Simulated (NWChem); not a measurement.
System: C₂H₂BrCl; SMILES C=C(Cl)Br

```xyz
6

C     -1.8136     0.8044     0.0000
C     -0.5030     0.5711     0.0000
Cl     0.6706     1.8299     0.0000
Br     0.2110    -1.1713     0.0000
H     -2.5249    -0.0223     0.0000
H     -2.1849     1.8309     0.0000
```
Atoms are numbered in this order, from 1.

Computed with NWChem. Geometry optimised at PBE0/def2-SVP; all other runs use it. This build's default masses of Se (78.918 u) and Br (79.917 u) are each other's, which moves their modes by up to 0.6 %.

```tsv
quantity	level	value
anisotropy (bohr³), static	B3LYP/def2-SVPD	?
vertical, lowest excitation, singlet (eV)	B3LYP/def2-SVPD, TDA	?
−ε(HOMO) (eV)	PBE/def2-SVP	6.17
dipole in solution (D) in water	PBE0/def2-SVP, SMD	?
dipole (D)	PBE0/def2-SVP	1.21
highest harmonic frequency (cm⁻¹)	PBE0/def2-SVP	3305
```

### Question
Fill in the missing entries.

### Answer

- anisotropy (bohr³), static, value: 28.2
- vertical, lowest excitation, singlet (eV), value: 5.28
- dipole in solution (D) in water, value: 1.76
